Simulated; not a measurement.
Species: ScI, net charge 0, singlet state. 
Coordinates optimised at B3LYP-D3(BJ)/def2-TZVP:
```
Sc
I 1 2.6101
```
Charge 0, spin multiplicity 1.

Basis-set convergence of Hartree-Fock and CCSD correlation energies (hartree) with the program. Correlated levels leave the core frozen unless marked. Spin-orbit coupling is left out. The frozen core is the preceding noble-gas configuration, with the filled d and f shells of earlier blocks. In def2 rows, elements after Kr have scalar-relativistic effective core potentials.

The Hartree-Fock reference is unstable (checked in the largest basis), which strains HF and MP2. 

```json
[
 {"basis": "def2-SVP", "functions": "57", "E(HF)": "-1056.33670", "E(corr, CCSD)": "-0.16418"},
 {"basis": "def2-TZVPP", "functions": "114", "E(HF)": "-1056.44558", "E(corr, CCSD)": "-0.21509"},
 {"basis": "def2-QZVPP", "functions": "175", "E(HF)": "-1056.46021", "E(corr, CCSD)": "-0.23574"}
]
```

Extrapolating the two largest sets (X = 3 and 4) as X^-3: E(corr) = (64·(-0.23574) - 27·(-0.21509))/37 = -0.2508 Eh, an estimate of the basis-set limit. The largest set recovers 94.0 % of it, the smallest 65.5 %.
